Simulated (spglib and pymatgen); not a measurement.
**NbSiAs in P4/nmm**

Space group P4/nmm, origin choice 1 (No. 129); a = 3.509 Å, b = 3.509 Å, c = 7.947 Å, α = 90.00°, β = 90.00°, γ = 90.00°

| atom | site | symmetry | x | y | z |
|---|---|---|---|---|---|
| Nb | 2c | 4mm | 0.5000 | 0.0000 | 0.2535 |
| Si | 2a | -4m2 | 0.0000 | 0.0000 | 0.0000 |
| As | 2c | 4mm | 0.0000 | 0.5000 | 0.3864 |

Do the factor-group analysis of the Γ-point phonons.

Point group 4/mmm, 6 atoms in the primitive cell, 18 modes. Γ = 2A1g + B1g + 3Eg + 3A2u + 3Eu. Acoustic: A2u + Eu. IR active: 2A2u + 2Eu. Raman active: 2A1g + B1g + 3Eg. Silent: none. (Labels as in phonopy's character tables, standard setting.)

Which tensor components does the point group allow?


| Item | Result |
|---|---|
| Point group | 4/mmm |
| Centre of inversion | yes |
| Chiral (Sohncke) group | no |
| Spontaneous polarisation | forbidden |
| Dielectric tensor | 2 independent; non-zero ε11, ε22, ε33 |
| Piezoelectric tensor | all zero |
| Elastic tensor | 6 independent; non-zero C11, C12, C13, C22, C23, C33, C44, C55, C66 |

(Cartesian frame: a along x, b in the xy plane; Voigt indices.)

Structure: Materials Project mp-21907, relaxed with DFT. By spglib and pymatgen, symprec 0.01 Å.
